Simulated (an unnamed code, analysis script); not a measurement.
# CrClO: non-collinear orders

Wanted: the lowest arrangement of moments that fits this cell of CrClO.

Main program and level: unnamed code; PBE with U = 3.5 eV on Cr d, PAW set soft_2.

## 1. Starting point

The structure is orthorhombic, space group Pmmn (No. 59). Conventional cell: a = 3.190 Å, b = 3.867 Å, c = 7.952 Å, α = 90.00°, β = 90.00°, γ = 90.00°. Cr has 4 O at 1.98 to 2.03 Å and 2 Cl at 2.32 Å nearest. Nearest to Cl lie 2 Cr at 2.32 Å. Nearest to O lie 4 Cr at 1.98 to 2.03 Å. Farther neighbours and most contacts between anions are not listed.

The cell comes from the Materials Project, a database of computed structures, and the real compound, where it exists, may take another one.

The cell of this run holds 12 atoms, 4 of them with a starting moment; values «a cell» refer to the cell of the run in question.

## 2. The collinear state

A collinear run comes first: it shows whether moments survive, and how large they are.

The input, input.yaml:

```yaml
crystal:
  lattice:
    - [-3.19007562, -3.86656054, 0.0]
    - [-3.19007562, 3.86656054, 0.0]
    - [0.0, 0.0, -7.95246044]
  atoms:
    - { symbol: Cr, position: [0.5, 0.5, 0.89395968], spin: 3.0 }
    - { symbol: Cr, position: [0.0, 0.0, 0.89395968], spin: 3.0 }
    - { symbol: Cr, position: [0.0, 0.5, 0.10604032], spin: 3.0 }
    - { symbol: Cr, position: [0.5, 0.0, 0.10604032], spin: 3.0 }
    - { symbol: Cl, position: [0.25, 0.75, 0.31857806] }
    - { symbol: Cl, position: [0.75, 0.25, 0.31857806] }
    - { symbol: Cl, position: [0.25, 0.25, 0.68142194] }
    - { symbol: Cl, position: [0.75, 0.75, 0.68142194] }
    - { symbol: O, position: [0.25, 0.25, 0.0521821] }
    - { symbol: O, position: [0.75, 0.75, 0.0521821] }
    - { symbol: O, position: [0.25, 0.75, 0.9478179] }
    - { symbol: O, position: [0.75, 0.25, 0.9478179] }
magnetization:
  spin_polarized: true
kpoints:
  mp_grid: { grid: [3, 3, 2] }
hamiltonian:
  xc: pbe
  hubbard: { sites: [{ species: Cr, l: d, u_eff: 3.5 }] }
scf:
  occupations: { method: fermi_dirac, width: 0.05 }
  max_iter: 120
  convergence: { dr2_threshold: 1.0e-08 }
output:
  write_density: true
  write_potential: true
  elf: true
  volumetric_format: npy
```

Launch:

```console
$ dft run input.yaml --threads 4 --pin off --max-ram 8192MiB --backend cpu --events-out ev --progress --plain --runs-dir out
```

Numbers of over 12 decimals in the logs are rounded to 6 here.

The log of the run:

```text
Cr: projections on atomic orbitals take those of the free atom [Ne] 3s2 3p6 3d5 4s1, of charge +0.00 (hamiltonian.pseudopotentials.projection_atoms); the dataset's partial waves leave at most 7.0e-7 of an orbital's norm unspanned inside its sphere
Cl: projections on atomic orbitals take those of the free atom [Ne] 3s2 3p5, of charge +0.00 (hamiltonian.pseudopotentials.projection_atoms); the dataset's partial waves leave at most 2.1e-7 of an orbital's norm unspanned inside its sphere
O: projections on atomic orbitals take those of the free atom [He] 2s2 2p4, of charge +0.00 (hamiltonian.pseudopotentials.projection_atoms); the dataset's partial waves leave at most 1.9e-8 of an orbital's norm unspanned inside its sphere
Engine: dft, aarch64-unknown-linux-gnu
Pseudopotentials: kind: paw
Pseudopotential: Cr, paw, valence charge 14, recommended cutoff 420 eV (normal), Cr.paw
Pseudopotential: Cl, paw, valence charge 7, recommended cutoff 420 eV (normal), Cl.paw
Pseudopotential: O, paw, valence charge 6, recommended cutoff 420 eV (normal), O.paw
Functional definition: PBE
  parameter kappa = 0.804
  parameter beta = 0.066725
  exchange = pbe_x(kappa = kappa, mu = beta*pi^2/3)
  correlation = pbe_c(beta = beta)
Crystal: 12 atoms, lattice volume = 196.181 Å³
Basis set: ecut = 420 eV, 3845 PW (Γ)
Bands: 72, of which v1, the nominal top of the filled ones, is band 54 counted from 1 (53 counted from 0)
Symmetry: 16 space group operations
Space group: Pmmn (ITA 59), of the structure as read, at distance tolerance 5.8e-5 Å
Magnetic group: BNS 59.405 (UNI 503), of the structure as read, at distance tolerance 5.8e-5 Å
k-points: 8 of 18
Non-local potential: Cr, projectors of the file, l = 0: 3, l = 1: 2, l = 2: 3, l = 3: 1
Non-local potential: Cl, projectors of the file, l = 0: 2, l = 1: 2, l = 2: 2
Non-local potential: O, projectors of the file, l = 0: 2, l = 1: 2, l = 2: 1
PAW form: soft (Blöchl's): semilocal exchange-correlation on the pseudo side does not see the compensation charge
PAW one-centre angular grid: Cr, 590 points (default); XC on 64 Gauss nodes
PAW one-centre angular grid: Cl, 110 points (default); XC on 64 Gauss nodes
PAW one-centre angular grid: O, 110 points (default); XC on 64 Gauss nodes
Initial density: superposition of atomic densities (chi_scale 0.1, normalization cell, long waves kept (reshape's long-wave potential 0.72 eV rms))
Starting moments: Σ|m| = 12 μB on 4 of 12 sites
Initial wavefunctions: pseudopotential atomic-orbital guess
Functional: x = pbe(κ = 0.804, μ = 0.219515), c = pbe(β = 0.066725)
SCF iter   1: F=—  HF=-20102.328086 eV  |F-HF|=—  |Δ(HF+E_count)|=         —  Δρ=8.37e-2 (↑8.37e-2 ↓4.20e-2)  dr2=9.05e1  dr2_m=1.74e0  M=12.000 μB ∫|m|=16.302 μB  β_m=1.00  ethr=3.10e-3  ⟨swp⟩=7.1  Hψ=4569  notcnv=0
preconditioner: auto → Kerker (q_TF=auto, 2.470 Å⁻¹)  [metal: Δε(μ)=0.085 eV  Ē_g=10.023 eV  σ=0.050 eV  W_gap=0.39  n_scr=42 (ndim 8)  ℏωp=23.1 eV  f_vac=0.118  D(μ)=1.84/eV (n_scr^D=6)]
spin=Collinear: Kerker preconditioning applied to the charge; magnetization (m = ρ↑ − ρ↓) channel mixes plain (no charge-response kernel on spin).
SCF iter   2: F=—  HF=-20098.416165 eV  |F-HF|=—  |Δ(HF+E_count)|=    3.91e0  Δρ=3.12e-2 (↑3.12e-2 ↓2.32e-2)  dr2=1.32e1  dr2_m=4.96e-1  M=12.000 μB ∫|m|=14.753 μB  β_m=0.30  ethr=3.10e-3  ⟨swp⟩=3.5  Hψ=2523  notcnv=0  defer=102
preconditioner: auto → Resta (q_TF=auto, 2.470 Å⁻¹)  ε∞=5.6  [insulator: Δε(μ)=0.117 eV  Ē_g=10.764 eV  σ=0.050 eV  W_gap=0.53  n_scr=42 (ndim 8)  ℏωp=23.1 eV  f_vac=0.091  D(μ)=1.35/eV (n_scr^D=2)  ε∞_Penn≈5.6]
spin=Collinear: Resta preconditioning applied to the charge; magnetization (m = ρ↑ − ρ↓) channel mixes plain (no charge-response kernel on spin).
SCF iter   3: F=—  HF=-20098.516138 eV  |F-HF|=—  |Δ(HF+E_count)|=   1.00e-1  Δρ=2.48e-2 (↑2.48e-2 ↓1.47e-2)  dr2=4.70e0  dr2_m=3.74e-1  M=12.000 μB ∫|m|=14.399 μB  β_m=0.30  ethr=3.10e-3  ⟨swp⟩=2.5  Hψ=1688  notcnv=0  defer=105
SCF iter   4: F=—  HF=-20098.694796 eV  |F-HF|=—  |Δ(HF+E_count)|=   1.79e-1  Δρ=1.74e-2 (↑1.74e-2 ↓1.00e-2)  dr2=7.27e-1  dr2_m=2.41e-1  M=12.000 μB ∫|m|=14.141 μB  β_m=0.30  ethr=3.10e-3  ⟨swp⟩=2.9  Hψ=1679  notcnv=0  defer=112
SCF iter   5: F=—  HF=-20099.082294 eV  |F-HF|=—  |Δ(HF+E_count)|=   3.87e-1  Δρ=1.27e-2 (↑1.27e-2 ↓9.05e-3)  dr2=2.18e-1  dr2_m=1.75e-1  M=12.000 μB ∫|m|=13.873 μB  β_m=0.30  ethr=6.73e-4  ⟨swp⟩=2.7  Hψ=1916  notcnv=0  defer=108
SCF iter   6: F=—  HF=-20099.402763 eV  |F-HF|=—  |Δ(HF+E_count)|=   3.20e-1  Δρ=8.47e-3 (↑8.47e-3 ↓7.04e-3)  dr2=6.22e-2  dr2_m=9.82e-2  M=12.000 μB ∫|m|=13.763 μB  β_m=0.30  ethr=2.02e-4  ⟨swp⟩=2.6  Hψ=1728  notcnv=0  defer=110
SCF iter   7: F=—  HF=-20099.595691 eV  |F-HF|=—  |Δ(HF+E_count)|=   1.93e-1  Δρ=6.05e-3 (↑6.05e-3 ↓5.83e-3)  dr2=6.32e-3  dr2_m=6.17e-2  M=12.000 μB ∫|m|=13.645 μB  β_m=0.30  ethr=5.76e-5  ⟨swp⟩=2.6  Hψ=1833  notcnv=0  defer=110
SCF iter   8: F=—  HF=-20099.711241 eV  |F-HF|=—  |Δ(HF+E_count)|=   1.16e-1  Δρ=4.97e-3 (↑4.97e-3 ↓4.64e-3)  dr2=2.42e-3  dr2_m=4.10e-2  M=12.000 μB ∫|m|=13.539 μB  β_m=0.30  ethr=5.85e-6  ⟨swp⟩=2.2  Hψ=1936  notcnv=0  defer=110
SCF iter   9: F=—  HF=-20099.775954 eV  |F-HF|=—  |Δ(HF+E_count)|=   6.47e-2  Δρ=4.51e-3 (↑4.51e-3 ↓3.52e-3)  dr2=3.42e-3  dr2_m=2.88e-2  M=12.000 μB ∫|m|=13.445 μB  β_m=0.30  ethr=2.24e-6  ⟨swp⟩=2.2  Hψ=1829  notcnv=0  defer=110
Mixer restart at iter 9: flushing history
spin-set hold released at iteration 9 (site moments contracting): the magnetisation degrees of freedom join the quasi-Newton model from the next iteration; the mixer history was flushed
SCF iter  10: F=—  HF=-20099.814835 eV  |F-HF|=—  |Δ(HF+E_count)|=   3.89e-2  Δρ=3.89e-3 (↑3.89e-3 ↓2.83e-3)  dr2=3.67e-3  dr2_m=2.02e-2  M=12.000 μB ∫|m|=13.368 μB  β_m=0.54  ethr=2.24e-6  ⟨swp⟩=3.4  Hψ=2023  notcnv=0  defer=108
SCF iter  11: F=—  HF=-20099.875209 eV  |F-HF|=—  |Δ(HF+E_count)|=   6.04e-2  Δρ=1.42e-3 (↑7.36e-4 ↓1.42e-3)  dr2=1.05e-3  dr2_m=1.93e-3  M=12.000 μB ∫|m|=13.096 μB  β_m=0.73  ethr=2.24e-6  ⟨swp⟩=2.9  Hψ=2454  notcnv=0  defer=104
SCF iter  12: F=—  HF=-20099.878031 eV  |F-HF|=—  |Δ(HF+E_count)|=   2.82e-3  Δρ=1.27e-3 (↑1.27e-3 ↓1.39e-4)  dr2=2.70e-3  dr2_m=8.19e-4  M=12.000 μB ∫|m|=13.016 μB  β_m=0.70  ethr=9.76e-7  ⟨swp⟩=2.2  Hψ=2248  notcnv=0  defer=100
SCF iter  13: F=—  HF=-20099.878017 eV  |F-HF|=—  |Δ(HF+E_count)|=   1.41e-5  Δρ=2.67e-4 (↑7.89e-5 ↓2.67e-4)  dr2=1.85e-4  dr2_m=2.47e-5  M=12.000 μB ∫|m|=12.981 μB  β_m=0.71  ethr=9.76e-7  ⟨swp⟩=2.3  Hψ=1857  notcnv=0  defer=100
SCF iter  14: F=—  HF=-20099.878003 eV  |F-HF|=—  |Δ(HF+E_count)|=   1.37e-5  Δρ=7.07e-5 (↑7.07e-5 ↓2.47e-5)  dr2=1.27e-5  dr2_m=2.64e-6  M=12.000 μB ∫|m|=12.972 μB  β_m=0.71  ethr=1.71e-7  ⟨swp⟩=1.9  Hψ=1560  notcnv=0  defer=100
SCF iter  15: F=—  HF=-20099.878002 eV  |F-HF|=—  |Δ(HF+E_count)|=   1.23e-6  Δρ=1.67e-5 (↑1.67e-5 ↓1.56e-5)  dr2=4.20e-7  dr2_m=3.09e-7  M=12.000 μB ∫|m|=12.971 μB  β_m=0.83  ethr=1.18e-8  ⟨swp⟩=2.0  Hψ=1567  notcnv=0  defer=100
SCF iter  16: F=—  HF=-20099.878003 eV  |F-HF|=—  |Δ(HF+E_count)|=   4.33e-7  Δρ=7.93e-6 (↑7.93e-6 ↓4.36e-6)  dr2=1.90e-7  dr2_m=2.22e-8  M=12.000 μB ∫|m|=12.970 μB  β_m=0.92  ethr=3.89e-10  ⟨swp⟩=2.4  Hψ=1833  notcnv=0  defer=96
SCF iter  17: F=-20099.878003 eV  HF=-20099.878003 eV  |F-HF|=2.91e-10  |Δ(HF+E_count)|=   3.52e-9  Δρ=6.94e-7 (↑6.94e-7 ↓6.03e-7)  dr2=3.37e-9  dr2_m=2.31e-10  M=12.000 μB ∫|m|=12.970 μB  ethr=9.26e-12  ⟨swp⟩=11.5  Hψ=4832  notcnv=0
SCF 1 converged in 17 iterations: F = -20099.878003 eV  dr2 = 3.37e-9
  greatest PAW one-centre occupation: 1.000 electrons in one spin orbital (limit 2), on the Cr atom at site 3 (counted from 0), in its partial waves of l = 0
SCF converged after 17 iterations
Magnetization: 12.0000 μB (60.0000 up, 48.0000 down)
Absolute magnetization: 12.9676 μB (∫|ρ↑−ρ↓|, with the PAW one-centre terms)
Spin contamination: 0.1630 ħ² per cell (⟨S²⟩ above its minimum at these occupations)
Per-site moments (μB) at R_I (Å): [(2.489916, 0.816814), (2.489916, 0.816814), (2.489916, 0.816814), (2.489916, 0.816814), (-0.029855, 0.958645), (-0.029855, 0.958645), (-0.029855, 0.958645), (-0.029855, 0.958645), (-0.052595, 0.816814), (-0.052595, 0.816814), (-0.052595, 0.816814), (-0.052595, 0.816814)]
Free energy (F): -20099.878003 eV
Harris-Foulkes:  -20099.878003 eV  (|F-HF|=2.91e-10)
Internal energy: -20099.878003 eV  (E = F + TS)
E sigma→0 (E₀):  -20099.878003 eV
Fermi energy:    6.808247 eV
--- Per-component energies (eV) ---
  E_band       = -1399.456350
  E_kinetic    = 2705.645419
  E_local      = -16554.545438  (includes V_loc(G=0)·N_el)
  E_nonlocal   = 628.630308
  E_hartree    = 7245.918492
  E_xc         = -1277.454526
  E_vxc        = -1570.565685  (∫ρ·V_xc dr)
  E_hubbard    = 7.519877  (on-site DFT+U / exact-exchange correction)
  E_vhub       = -15.569836  (the Hubbard potential's part of the band-sum identity)
  E_paw        = -8051.714171  (= ΣΔE_a)
  E_vpaw       = -1084.893372  (= ΣTr[D̂ρ^β])
  E_aug_tail   = 0.011705  (compensation charges beyond the density's cutoff)
  E_ewald      = -4803.889669
  E_smearing   = -0.000000  (= −TS)
  E_closure    = -0.000000  (closes the sum)
  Σ components = -20099.878003   (vs F -20099.878003, Δ=0.00e0)
--- Band table (eV; the first three rows and the last of 16) ---
  k-point 0 ↑: bands = [... 50 lower, 4.0376, 4.0376, 4.3791, 4.3791, 4.7866, 4.8725, 5.1672, 5.1672, ... 14 higher]
  k-point 1 ↑: bands = [... 50 lower, 4.0601, 4.0805, 4.3774, 4.3774, 4.7132, 4.8001, 5.1207, 5.1207, ... 14 higher]
  k-point 2 ↑: bands = [... 50 lower, 4.2555, 4.3637, 4.5996, 4.7838, 4.9497, 4.9537, 5.0273, 5.1394, ... 14 higher]
  k-point 7 ↓: bands = [... 50 lower, 9.3541, 9.4033, 9.7992, 9.9902, 9.9902, 10.0141, 10.0170, 10.1304, ... 14 higher]
Occupation matrices written to <dir>
```

Run time: 8 s. Hardware: 4 threads of Arm Neoverse V2, shared host; peak memory 0.8 GiB; 30 s of CPU time.

Reading the cycles: dr2 is the Hartree energy of the density residual (eV), the measure of convergence; HF is the Harris–Foulkes estimate of the energy, which meets the free energy F at convergence.

Spin moment in the atom's sphere by atom:

```csv
atom,spin moment in the atom's sphere (μB)
Cr1,2.49
Cr2,2.49
Cr3,2.49
Cr4,2.49
Cl5,-0.03
Cl6,-0.03
Cl7,-0.03
Cl8,-0.03
O9,-0.05
O10,-0.05
O11,-0.05
O12,-0.05
```

Tables count atoms from 1; parts of the log count from 0.

The run ends ferromagnetic, with a net moment of 12 μB a cell. Only this order was typed.

Spin density in the ac plane at fractional y = 0.250, with atoms of Cl and O within 0.2 Å of it.

Ten even steps from '0' (-8.79 × 1e-2 e/Å³) to '9' (6.10 × 1e-2 e/Å³), each cell a mean:
```
77555677520036
98766898631247
99767898655567
87656787665667
66544566666666
65423456665666
55555555555555
66655665555555
55545555555555
55555555555555
55555555555555
55555555555555
55555555555555
55555555655566
55555555665666
66655665543455
66666666542356
76666677755567
86655679876689
86433579976689
75200468765578
65333466644456
```
Columns run along a (5.0 Å), rows up along c (8.0 Å). Atoms in or near the plane, at fractional coordinates: Cl at (0.75, 0.32), Cl at (0.25, 0.68), O at (0.25, 0.05), O at (0.75, 0.95).

Valence density in the ac plane at fractional y = 0.250, with atoms of Cl and O within 0.2 Å of it. It is the smooth field of the valence electrons, not physical close to the nuclei.

Values in e/Å³, 22 rows by 14 columns, each cell a mean:
```
0.2 0.3 0.7 1.2 1.0 0.5 0.2 0.2 0.8 3.3 6.4 5.3 1.8 0.4
0.2 0.2 0.3 0.3 0.3 0.2 0.2 0.2 0.7 2.9 5.6 4.7 1.6 0.4
0.2 0.2 0.2 0.2 0.2 0.2 0.2 0.2 0.4 1.1 2.0 1.7 0.7 0.2
0.1 0.2 0.3 0.4 0.4 0.3 0.2 0.1 0.2 0.3 0.4 0.3 0.2 0.1
0.2 0.4 0.8 1.0 1.0 0.6 0.3 0.1 0.1 0.1 0.1 0.1 0.1 0.1
0.2 0.8 1.5 1.6 1.6 1.2 0.5 0.1 0.0 0.0 0.0 0.0 0.0 0.1
0.3 1.0 1.6 0.6 1.1 1.5 0.6 0.2 0.0 0.0 0.0 0.0 0.0 0.1
0.2 0.9 1.6 1.2 1.4 1.4 0.5 0.1 0.0 0.0 0.0 0.0 0.0 0.1
0.1 0.5 1.1 1.4 1.3 0.8 0.3 0.1 0.0 0.0 0.0 0.0 0.0 0.0
0.1 0.2 0.4 0.5 0.5 0.3 0.1 0.0 0.0 0.0 0.0 0.0 0.0 0.0
0.0 0.1 0.1 0.1 0.1 0.1 0.0 0.0 0.0 0.0 0.1 0.1 0.0 0.0
0.0 0.0 0.0 0.0 0.0 0.0 0.0 0.0 0.1 0.2 0.3 0.2 0.2 0.1
0.1 0.0 0.0 0.0 0.0 0.0 0.0 0.1 0.3 0.7 1.0 0.9 0.5 0.2
0.1 0.0 0.0 0.0 0.0 0.0 0.1 0.2 0.7 1.5 1.5 1.6 1.2 0.4
0.1 0.0 0.0 0.0 0.0 0.0 0.1 0.3 1.0 1.6 0.6 1.1 1.5 0.6
0.1 0.0 0.0 0.0 0.0 0.0 0.1 0.3 0.9 1.6 1.2 1.4 1.4 0.5
0.1 0.1 0.0 0.0 0.0 0.0 0.1 0.2 0.6 1.1 1.5 1.4 0.9 0.4
0.1 0.1 0.1 0.2 0.2 0.1 0.1 0.1 0.3 0.5 0.6 0.6 0.4 0.2
0.1 0.3 0.6 1.0 0.8 0.4 0.2 0.1 0.2 0.2 0.2 0.2 0.2 0.2
0.2 0.6 2.1 4.0 3.3 1.2 0.3 0.2 0.2 0.2 0.2 0.2 0.2 0.2
0.2 0.8 3.5 6.6 5.5 1.9 0.4 0.2 0.2 0.5 0.7 0.6 0.3 0.2
0.2 0.6 2.4 4.7 3.9 1.4 0.4 0.2 0.5 1.5 2.8 2.3 0.9 0.3
```
Columns run along a (5.0 Å), rows up along c (8.0 Å). Atoms in or near the plane, at fractional coordinates: Cl at (0.75, 0.32), Cl at (0.25, 0.68), O at (0.25, 0.05), O at (0.75, 0.95).

ELF in the ac plane at fractional y = 0.250, with atoms of Cl and O within 0.2 Å of it. It is the smooth field of the valence electrons, not physical close to the nuclei.

Ten even steps from '0' (0.00) to '9' (0.88), each cell a mean:
```
13788511785684
11233111786784
11111111589972
12455420257641
37888851012100
69978984000001
89846996100003
89978996100003
69999984000001
37999851000000
02566410024310
00011001588873
30000015899997
51000027998999
61000038984699
51000027985799
20000015898997
11354201477763
13788621122221
16988831111110
17856841246631
16878831588872
```
Columns run along a (5.0 Å), rows up along c (8.0 Å). Atoms in or near the plane, at fractional coordinates: Cl at (0.75, 0.32), Cl at (0.25, 0.68), O at (0.25, 0.05), O at (0.75, 0.95).

Signs and angles in the names of the patterns follow the order of the magnetic atoms in the input, which need not be their order in space.

In the spinor runs that follow the search for lower states is off.

[end of part 1 of 3]

[Logs and program files are shortened in this print: banners, set-up blocks, solver, clock and traceback lines can be left out without a mark of their own.]

[Logs are printed without paths, hosts, clocks, repeated set-up lines and the standing remarks that a program may print on its own settings, such as how far it seeks lower states.]

[Hosts, paths, dates, database ids (printed as entryN), source tags and the programs' standing remarks are cut or masked in the printed files.]
